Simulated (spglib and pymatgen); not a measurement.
## RbAu5: one structure

A powder of RbAu$_{5}$ is hexagonal.

Simulated powder pattern, Cu Kα, λ = 1.54184 Å (kinematic, ideal powder, no thermal factors, no anomalous dispersion; the 18 strongest lines at most, above 1 %, up to 2θ = 90°):

```json
[
 {"2θ (°)": "17.60", "I/Imax (%)": "61"},
 {"2θ (°)": "30.73", "I/Imax (%)": "14"},
 {"2θ (°)": "35.64", "I/Imax (%)": "27"},
 {"2θ (°)": "36.79", "I/Imax (%)": "100"},
 {"2θ (°)": "40.07", "I/Imax (%)": "33"},
 {"2θ (°)": "41.06", "I/Imax (%)": "80"},
 {"2θ (°)": "44.07", "I/Imax (%)": "13"},
 {"2θ (°)": "47.76", "I/Imax (%)": "10"},
 {"2θ (°)": "51.33", "I/Imax (%)": "6.7"},
 {"2θ (°)": "54.69", "I/Imax (%)": "16"},
 {"2θ (°)": "58.67", "I/Imax (%)": "26"},
 {"2θ (°)": "64.01", "I/Imax (%)": "25"},
 {"2θ (°)": "64.05", "I/Imax (%)": "8.6"},
 {"2θ (°)": "70.64", "I/Imax (%)": "15"},
 {"2θ (°)": "73.46", "I/Imax (%)": "15"},
 {"2θ (°)": "78.26", "I/Imax (%)": "29"},
 {"2θ (°)": "78.92", "I/Imax (%)": "13"},
 {"2θ (°)": "87.10", "I/Imax (%)": "9.2"}
]
```

Question: Index the lines and give the lattice centring and cell parameters.

Answer: Centring P, a = b = 5.818 Å, c = 4.501 Å, α = β = 90.00°, γ = 120.00°. Lines: 17.60° (1 0 -1 0), 30.73° (1 1 -2 0), 35.64° (2 0 -2 0), 36.79° (1 1 -2 1), 40.07° (0002), 41.06° (2 0 -2 1), 44.07° (1 0 -1 2), 47.76° (2 1 -3 0), 51.33° (1 1 -2 2), 54.69° (2 0 -2 2), 58.67° (3 0 -3 1), 64.01° (2 2 -4 0), 64.05° (2 1 -3 2), 70.64° (1 1 -2 3), 73.46° (2 0 -2 3), 78.26° (2 2 -4 2), 78.92° (4 0 -4 1), 87.10° (3 0 -3 3). The structure behind the pattern has space group P6/mmm (No. 191); the lines alone need not fix it.

Coordinates from mp-1209 of the Materials Project (computed, not measured). (spglib and pymatgen; tolerance 0.01 Å.)
